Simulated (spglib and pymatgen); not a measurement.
```cif
data_Cu4Ge4Hf4
_chemical_formula_sum 'Hf4 Cu4 Ge4'
_space_group_name_H-M_alt 'Pnma'
_space_group_IT_number 62
_space_group_name_Hall '-P 2ac 2n'
_cell_length_a 6.42656
_cell_length_b 3.91375
_cell_length_c 7.30545
_cell_angle_alpha 90.000
_cell_angle_beta 90.000
_cell_angle_gamma 90.000
loop_
_atom_site_label
_atom_site_type_symbol
_atom_site_symmetry_multiplicity
_atom_site_Wyckoff_symbol
_atom_site_fract_x
_atom_site_fract_y
_atom_site_fract_z
_atom_site_occupancy
Hf1 Hf 4 c 0.01192 0.25000 0.80878 1
Cu1 Cu 4 c 0.16563 0.25000 0.42551 1
Ge1 Ge 4 c 0.27678 0.25000 0.10461 1
```

List the strongest reflections for Cu Kα1 radiation (λ = 1.54056 Å).

Simulated powder pattern, Cu Kα1, λ = 1.54056 Å (kinematic, ideal powder, no thermal factors, no anomalous dispersion; the 30 strongest lines at most, above 1 %, up to 2θ = 90°):

```csv
2θ (°),d (Å),I/Imax (%),hkl
24.35,3.653,7.8,(002)
25.80,3.450,21,(011)
27.74,3.213,5.7,(200)
36.14,2.483,4.5,(210)
36.40,2.466,59,(112)
37.24,2.413,31,(202)
38.25,2.351,100,(211)
39.54,2.277,24,(103)
43.75,2.068,32,(013)
44.01,2.056,16,(301)
46.36,1.957,30,(020)
49.27,1.848,4.0,(302)
57.23,1.608,8.1,(303)
57.30,1.607,6.0,(400)
57.45,1.603,12,(114)
60.91,1.520,15,(222)
62.53,1.484,13,(123)
63.17,1.471,4.1,(402)
63.86,1.456,9.0,(411)
65.46,1.425,9.1,(105)
65.84,1.417,9.2,(321)
72.05,1.310,20,(314)
76.62,1.243,7.0,(323)
76.68,1.242,5.2,(420)
79.33,1.207,6.2,(132)
80.47,1.193,12,(231)
83.38,1.158,7.8,(512)
83.94,1.152,9.3,(125)
84.11,1.150,4.6,(033)
84.64,1.144,4.5,(116)
```

The structure is the DFT-relaxed one (GGA, GGA+U or r2SCAN) of Materials Project entry mp-1095504. Worked out with spglib and pymatgen to 0.01 Å.
